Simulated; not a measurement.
A self-consistent single point of SrSe (Fm-3m, 2 atoms in the cell) with the unnamed code.

Method of the run: PBE0, default PAW files made with PBE (plane waves; the unnamed code).

```xyz
2
Lattice="0.0000 3.1397 3.1397 3.1397 0.0000 3.1397 3.1397 3.1397 0.0000" Properties=species:S:1:pos:R:3 pbc="T T T"
Sr     0.0000     0.0000     0.0000
Se     3.1397     3.1397     3.1397
```

Reference input (self-consistent single point, DFT, PBE0, plane waves, default PAW files made with PBE): basis.ecutwfc = 420 eV; kpoints.mp_grid.grid = 6 6 6; hamiltonian.xc = pbe0; hamiltonian.pseudopotentials = {kind: paw} (the program's default PAW files); scf.occupations.method = fixed. This run's input differs from it in these lines:

Input for the unnamed code:
```diff
@@ -11,3 +11,3 @@
 kpoints:
-  mp_grid: { grid: [6, 6, 6] }
+  mp_grid: { grid: [7, 7, 7] }
 hamiltonian:
```

Output (repeated stretches shortened):

```
   [... inner SCF lines left out ...]
SCF 1 stopped early in 2 iterations: F = -9017.444296 eV  dr2 = 8.77e-5
Functional: x = 0.75 pbe(κ = 0.804, μ = 0.2195149727645171) + 0.25 exact, c = pbe(β = 0.06672455060314922)
Exchange kernel: α = 0.2500, full range, Wigner–Seitz truncation, v(0) = 26581.1614 eV·Å³, q-mesh 7×7×7, nearest image of the exchange supercell L = 31.08 Å, …
SCF 2 stopped early in 7 iterations: F = -9021.542166 eV  dr2 = 1.13e-6
hybrid outer 1: dexx = +7.662e-3 eV, tail = 4.27e-5 eV
Exchange kernel: α = 0.2500, full range, Wigner–Seitz truncation, v(0) = 26581.1614 eV·Å³, q-mesh 7×7×7, nearest image of the exchange supercell L = 31.08 Å, …
SCF 3 converged in 4 iterations: F = -9021.542341 eV  dr2 = 3.85e-9
hybrid outer 2: dexx = +4.967e-7 eV, tail = 2.28e-8 eV, Δε = 2.36e-3 eV (about 1.02e-4 eV left of the loop's levels)
the search or the solves at the SCF's close seem to have found levels that the self-consistency loop had missed (the run counts 1) …
hybrid SCF converged: 2 outer / 11 inner (+2 warm-up), last move |dexx| = 4.97e-7 eV, tail = 2.28e-8 eV
Stability not checked (fock_operator)
Free energy (F): -9021.542341 eV
Frozen-core exchange: fock
Internal energy: -9021.542341 eV  (E = F + TS)
E sigma→0 (E₀):  -9021.542341 eV
Fermi energy:    5.517001 eV
--- Forces (eV/Å), atoms counted from 1 ---
  atom   1  Sr    -0.00000000     0.00000000     0.00000000
  atom   2  Se    -0.00000000     0.00000000     0.00000000
--- Stress (GPa, compression-positive) ---
       -0.214270       0.000000       0.000000
        0.000000      -0.214270       0.000000
       -0.000000       0.000000      -0.214270
  P = ⅓ Tr σ = -0.2143 GPa (-2.143 kbar)
  The stress holds the Pulay correction. Without it, at fixed plane waves, as pw.x and ABINIT print it: P = -0.2245 GPa
```

The run converged, with 13 iterations in all over 3 SCF loops. Against the reference run the free energy stays essentially unchanged (within 1 meV/atom), the pressure stays at -0.21 GPa and the gap on the mesh goes from 3.775 to 3.840 eV.

The starting cell comes from a database of computed structures (which also holds hypothetical and non-ambient phases and stackings), without a prior relaxation at this level. The unnamed code's pressure includes its estimate of the finite-basis (Pulay) stress. Another mesh or the band path of this cell gives a smaller gap, so this value is not converged in the mesh.

Cost on one core of a shared machine: roughly 2 min.
